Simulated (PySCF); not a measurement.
Gas-phase reaction: 3 B(CH3)3 + C ⇌ 3 BH + 2 CH3C(CH3)2CH3

Energies from PySCF, thermal terms from the rigid-rotor harmonic-oscillator model, ideal gas at 1 bar. † marks an energy on the PBE0/def2-TZVP geometry and frequencies; other levels use their own. MP2 and CCSD(T) freeze the core. 6-31G* has spherical d functions here. Open shells (unrestricted): C (multiplicity 3, electronic degeneracy 9); the rest are closed-shell singlets. Spin-orbit splitting is ignored; it lowers the true energy and changes the entropy of C. B3LYP is the form with VWN-RPA correlation. Methyl groups turn as free rotors in B(CH3)3. MP2 isn't extrapolated to the basis-set limit; its ΔH°(298 K) is 655.4 kJ in def2-SVP and 659.8 kJ in def2-TZVPP. CCSD(T) isn't extrapolated to the basis-set limit. The harmonic model lacks anharmonicity and excited electronic states, which grow with temperature; levels with a mode under 35 cm⁻¹ are left out. Internal rotation in CH3C(CH3)2CH3 is treated as a harmonic vibration of one conformer, which makes the entropy rough.

```
level               ΔE electronic, kJ  ΔH°(298 K), kJ  ΔS°(298 K), J/K  ΔG°(1800 K), kJ
------------------  -----------------  --------------  ---------------  ---------------
B3LYP/6-31G*                      691             690               16              623
B3LYP/def2-TZVP†                  716             716               15              652
BLYP/def2-TZVP†                   708             707               15              643
CCSD(T)/def2-SVP†                 580             580               15              516
HF/def2-TZVP†                     743             743               15              679
MP2/def2-TZVPP†                   660             660               15              596
PBE/def2-SVP                      721             721               14              661
PBE0/def2-SVP†                    736             735               15              671
PBE0/def2-TZVP                    732             731               15              667
LDA/def2-TZVP†                    729             729               15              665
ωB97M-V/def2-TZVP†                668             668               15              604
```
ΔH° is lowest at CCSD(T)/def2-SVP† and highest at HF/def2-TZVP†. No reference value is set beside these.
